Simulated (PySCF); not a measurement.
Gas-phase reaction: F2 + C2F4 + Cl2 = 2 CClF3

Method: PySCF energies (xtb for GFN2) plus ideal-gas RRHO corrections (1 bar). 'Table' is the NASA 1993 thermochemical table (part measured, part estimated). After a fit of one offset per element over all species, the range-separated, M06-2X, PBE0/def2-QZVP and CCSD(T)/def2-TZVPP enthalpies, where run, lie to one side of the table for C2F4 (-34 kJ/mol): a fault of the table's entry, another state or a shared error of the levels is possible; this was not checked at source. † marks an energy on the PBE0/def2-TZVP geometry and frequencies; other levels use their own. 6-31G* has spherical d functions here. All species are closed-shell singlets. B3LYP is the form with VWN-RPA correlation. The harmonic model lacks anharmonicity and excited electronic states, which grow with temperature; levels with a mode under 35 cm⁻¹ are left out. The table's entry may be an old estimate for C2F4, CClF3 (not checked at source).

log10 K (1 bar standard state):

| T (K) | table | B3LYP/6-31G* | BLYP/def2-TZVP† | GFN2-xTB | PBE/def2-TZVP† |
|---|---|---|---|---|---|
| 600 | 57.7 | 56.9 | 50.1 | 38.9 | 53.8 |
| 800 | 41.3 | 40.6 | 35.6 | 27.2 | 38.4 |
| 1600 | 16.6 | 16.4 | 13.9 | 9.8 | 15.3 |
| 1800 | 13.8 | 13.7 | 11.5 | 7.9 | 12.7 |
| 2500 | 7.7 | 7.7 | 6.2 | 3.6 | 7.0 |
Ten kJ in ΔG° is worth 0.87 decades in K at 600 K and 0.21 at 2500 K.
